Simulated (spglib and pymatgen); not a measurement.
**Sr₂MgH₆: one structure**

A powder of Sr2MgH6 is trigonal.

Simulated powder pattern, Fe Kα, λ = 1.93735 Å (kinematic, ideal powder, no thermal factors, no anomalous dispersion; the 18 strongest lines at most, above 1 %, up to 2θ = 90°):

```json
[
 {"2θ (°)": "23.57", "I/Imax (%)": "22"},
 {"2θ (°)": "35.95", "I/Imax (%)": "100"},
 {"2θ (°)": "41.44", "I/Imax (%)": "58"},
 {"2θ (°)": "48.23", "I/Imax (%)": "4.4"},
 {"2θ (°)": "55.10", "I/Imax (%)": "5.4"},
 {"2θ (°)": "56.00", "I/Imax (%)": "33"},
 {"2θ (°)": "60.75", "I/Imax (%)": "13"},
 {"2θ (°)": "65.43", "I/Imax (%)": "2.9"},
 {"2θ (°)": "71.23", "I/Imax (%)": "13"},
 {"2θ (°)": "72.01", "I/Imax (%)": "29"},
 {"2θ (°)": "75.59", "I/Imax (%)": "11"},
 {"2θ (°)": "76.22", "I/Imax (%)": "7.3"}
]
```

Q: Index the lines and give the lattice centring and cell parameters.

A: Centring P, a = 5.4754 Å, b = 5.4754 Å, c = 4.1885 Å, α = 90.00°, β = 90.00°, γ = 120.00°. Lines: 23.57° (1 0 -1 0), 35.95° (1 0 -1 1)+(0 1 -1 1), 41.44° (1 1 -2 0), 48.23° (2 0 -2 0), 55.10° (0002), 56.00° (0 2 -2 1)+(2 0 -2 1), 60.75° (0 1 -1 2)+(1 0 -1 2), 65.43° (2 1 -3 0), 71.23° (1 1 -2 2), 72.01° (2 1 -3 1)+(1 2 -3 1), 75.59° (3 0 -3 0), 76.22° (2 0 -2 2)+(0 2 -2 2). The structure behind the pattern has space group P-3m1 (No. 164); the lines alone need not fix it.

The structure is the DFT-relaxed one (GGA, GGA+U or r2SCAN) of Materials Project entry mp-644225. By spglib and pymatgen, symprec 0.01 Å.
